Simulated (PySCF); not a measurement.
Gas-phase reaction: SbCl₅ + H₂ ⇌ SbCl₃ + 2 HCl

Method: PySCF energies (xtb for GFN2) plus ideal-gas RRHO corrections (1 bar). † marks an energy on the PBE0/def2-TZVP geometry and frequencies; other levels use their own. All species are closed-shell singlets. B3LYP is the form with VWN-RPA correlation. Sb: scalar-relativistic def2 core potential, no spin-orbit coupling.

```json
[
 {"level": "B3LYP/def2-TZVP†", "ΔH°(298 K), kJ": "-140"},
 {"level": "BLYP/def2-TZVP†", "ΔH°(298 K), kJ": "-144"},
 {"level": "GFN2-xTB", "ΔH°(298 K), kJ": "-65"},
 {"level": "PBE/def2-SVP", "ΔH°(298 K), kJ": "…"},
 {"level": "PBE0/def2-SVP†", "ΔH°(298 K), kJ": "…"},
 {"level": "r2SCAN/def2-TZVP†", "ΔH°(298 K), kJ": "…"},
 {"level": "ωB97M-V/def2-TZVP†", "ΔH°(298 K), kJ": "-100"}
]
```

Problem. Fill in the missing entries.

Solution. 
- PBE/def2-SVP, ΔH°(298 K), kJ: -106
- PBE0/def2-SVP†, ΔH°(298 K), kJ: -118
- r2SCAN/def2-TZVP†, ΔH°(298 K), kJ: -93
